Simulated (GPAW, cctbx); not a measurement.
# By hand: from a DFT structure factor to an extinction distance in (ZrN)1(NbC)1

(ZrN)1(NbC)1, P4/mmm (no. 123), a = 3.1974 Å, b = 3.1974 Å, c = 4.5672 Å, α = 90.00°, β = 90.00°, γ = 90.00°.

| atom | mult. | x | y | z |
| --- | --- | --- | --- | --- |
| Nb1 | 1 | 1/2 | 1/2 | 1/2 |
| Zr1 | 1 | 0 | 0 | 0 |
| N1 | 1 | 1/2 | 1/2 | 0 |
| C1 | 1 | 0 | 0 | 1/2 |

The cell is a (ZrN)1(NbC)1 superlattice along [001] of the rock-salt type, started at the mean lattice constant and relaxed freely, with no substrate.

A DFT run (GPAW, PBE, 550 eV, 8×8×6 k-points (along the axes of the calculation cell), Fermi–Dirac width 0.1 eV) gives the static X-ray structure factor of 101 as 55.284 e for the conventional cell; superposed free atoms give 56.132 e. **Problem.** Find the Fourier component V of the crystal potential and the two-beam extinction distance at 80 kV in both cases.

## 1. Geometry

The cell volume is Ω = 46.69 Å³ and d(101) = 2.6193 Å, so g = 1/d = 0.3818 Å⁻¹.

## 2. The nuclei

Electrons feel nuclei as well as electrons, so the nuclear charges are summed with the same phases.

Phase sums Σ exp(2πi h·x), turned so that the total is real and positive: Nb +1.000, Zr +1.000, N -1.000, C -1.000. Then F_Z = 41 × (+1.000) + 40 × (+1.000) + 7 × (-1.000) + 6 × (-1.000) = 68.00 e. The electron term has the same sign for this reflection.

## 3. Mott–Bethe

Poisson's equation, term by term, gives V = (e/4πε₀)(F_Z − F)/(πΩg²), with e/4πε₀ = 14.3996 V Å.

The prefactor is 14.3996 × 2.6193²/(π × 46.69) = 0.67347 V per electron. Free atoms: (68.00 − 56.132) × 0.67347 = 7.993 V. Crystal: (68.00 − 55.284) × 0.67347 = 8.564 V. F changes by -1.51 % and V by +7.1 %: the same 0.85 e is measured against F_Z − F = 11.9 e in place of F = 56.1 e.

## 4. Extinction distance

In the two-beam case ξ = 1/(λU) with U = 2γm₀eV/h², that is ξ = 150.41 V Å²/(γλV).

At 80 kV, λ = 0.04176 Å and γ = 1.1566. Free atoms: ξ = 390 Å. Crystal: ξ = 364 Å. The thickness fringes go as sin²(πt/ξ), so the two patterns slip by a quarter of a period when t|1/ξ₁ − 1/ξ₀| = 1/4, at t ≈ 136 nm. Thermal motion, absorption and many-beam coupling, left out here, change a real pattern.

## 5. Answer

V(101) is 8.56 V against 7.99 V, and ξ is 364 against 390 Å. Limits: static atoms, two beams.

Run times and hardware (ZrNbCN), on shared hosts:

| program | run | level | atoms | k-mesh | cutoff | hardware | wall time |
| --- | --- | --- | --- | --- | --- | --- | --- |
| GPAW | relaxation | PBE | 4 | 7×7×5 | 900 eV | 4 MPI ranks of Arm Neoverse V2 | 42 s |
| GPAW | SCF and density | PBE | 4 | 8×8×6 | 550 eV | 4 MPI ranks of Arm Neoverse V2 | 13 s |
| cctbx | structure factors | – | – | – | – | 1 thread of Arm Neoverse V2 | 0.22 s |

Each time is that of one step. Some steps read the files of earlier runs, which need not all be listed here.
